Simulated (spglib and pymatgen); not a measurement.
Space group P6₃/mmc (No. 194); a = 4.6087 Å, b = 4.6087 Å, c = 7.2261 Å, α = 90.00°, β = 90.00°, γ = 120.00°

```tsv
atom	site	symmetry	x	y	z
Ho	2a	-3m.	0.0000	0.0000	0.0000
Zn	2d	-6m2	0.6667	0.3333	0.2500
In	2c	-6m2	0.3333	0.6667	0.2500
```

Q: List all atoms of the conventional cell.

A: 6 atoms, in fractional coordinates:

| atom | x | y | z |
|---|---|---|---|
| Ho | 0.0000 | 0.0000 | 0.0000 |
| Ho | 0.0000 | 0.0000 | 0.5000 |
| Zn | 0.3333 | 0.6667 | 0.7500 |
| Zn | 0.6667 | 0.3333 | 0.2500 |
| In | 0.3333 | 0.6667 | 0.2500 |
| In | 0.6667 | 0.3333 | 0.7500 |

The structure is the DFT-relaxed one (GGA, GGA+U or r2SCAN) of Materials Project entry mp-1018729. By spglib and pymatgen, symprec 0.01 Å.
